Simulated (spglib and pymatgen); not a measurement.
Total pair distribution g(r) of the ideal crystal, all pairs weighted alike, broadened by a Gaussian of σ = 0.08 Å:

(r (Å), g(r)): (1.8, 0.00); (1.9, 0.01); (2.0, 0.28); (2.1, 1.42); (2.2, 2.44); (2.3, 3.20); (2.4, 2.42); (2.5, 1.28); (2.6, 0.31); (2.7, 0.02); (2.8, 0.00); (2.9, 0.00); (3.0, 0.00); (3.1, 0.00); (3.2, 0.00); (3.3, 0.03); (3.4, 0.33); (3.5, 1.00); (3.6, 1.57); (3.7, 3.00); (3.8, 3.79); (3.9, 2.23); (4.0, 1.12); (4.1, 0.72); (4.2, 0.96); (4.3, 1.88); (4.4, 1.65); (4.5, 1.15); (4.6, 0.96); (4.7, 0.33); (4.8, 0.03); (4.9, 0.00); (5.0, 0.04); (5.1, 0.30); (5.2, 0.90); (5.3, 1.61); (5.4, 1.64); (5.5, 1.29); (5.6, 1.13); (5.7, 0.98); (5.8, 0.86); (5.9, 0.83); (6.0, 0.58)

**Question.** Pick the candidate that matches the pair distribution.
A) FeCu2SiS4, Pmn2₁ (No. 31), a = 7.3928 Å, b = 6.3868 Å, c = 6.1301 Å, α = β = γ = 90.00°
B) ZnCu2SiS4, Pmn2₁ (No. 31), a = 7.2850 Å, b = 6.3964 Å, c = 6.1002 Å, α = β = γ = 90.00°
C) MgCu2SiS4, Pmn2₁ (No. 31), a = 7.5667 Å, b = 6.4578 Å, c = 6.2040 Å, α = β = γ = 90.00°

**Answer.** C, MgCu2SiS4, Pmn2₁ (No. 31), a = 7.5667 Å, b = 6.4578 Å, c = 6.2040 Å, α = β = γ = 90.00°

Other candidates: ZnCu2SiS4, DFT-relaxed, Materials Project mp-977414; FeCu2SiS4, DFT-relaxed, Materials Project mp-1188558.

Coordinates from mp-1205334 of the Materials Project (computed, not measured). Worked out with spglib and pymatgen to 0.01 Å.
